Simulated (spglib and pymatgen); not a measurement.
**Rb2NaErF6 structure problem**

The cell below is in an arbitrary setting: basis, origin, orientation and order of atoms are not standard.

```
Rb2NaErF6
1.0
    0.00000     0.00000     8.95971
    4.47985     0.00000     4.47985
   -4.47985     4.47985     0.00000
Er F Na Rb
1 6 1 2
Direct
  0.26510   0.27143   0.32264
  0.02412   0.75339   0.80460
  0.50608   0.27143   0.32264
  0.02412   0.75339   0.32264
  0.50608   0.78947   0.84068
  0.02412   0.27143   0.32264
  0.50608   0.78947   0.32264
  0.76510   0.27143   0.32264
  0.01510   0.27143   0.82264
  0.51510   0.27143   0.82264
```

### Question
What is the symmetry of this crystal? Give space group, standard cell and sites.

### Answer
Cubic, point group m-3m, Pearson symbol cF40; the primitive cell holds 10 atoms. Sites, in one of the equivalent choices of origin:

Space group Fm-3m (No. 225); a = b = c = 8.9597 Å, α = β = γ = 90.00°

```json
[
 {"atom": "Rb", "site": "8c", "symmetry": "-43m", "x": "0.2500", "y": "0.2500", "z": "0.2500"},
 {"atom": "Na", "site": "4a", "symmetry": "m-3m", "x": "0.0000", "y": "0.0000", "z": "0.0000"},
 {"atom": "Er", "site": "4b", "symmetry": "m-3m", "x": "0.5000", "y": "0.5000", "z": "0.5000"},
 {"atom": "F", "site": "24e", "symmetry": "4m.m", "x": "0.0000", "y": "0.0000", "z": "0.2590"}
]
```

Coordinates from mp-13815 of the Materials Project (computed, not measured). (spglib and pymatgen; tolerance 0.01 Å.)
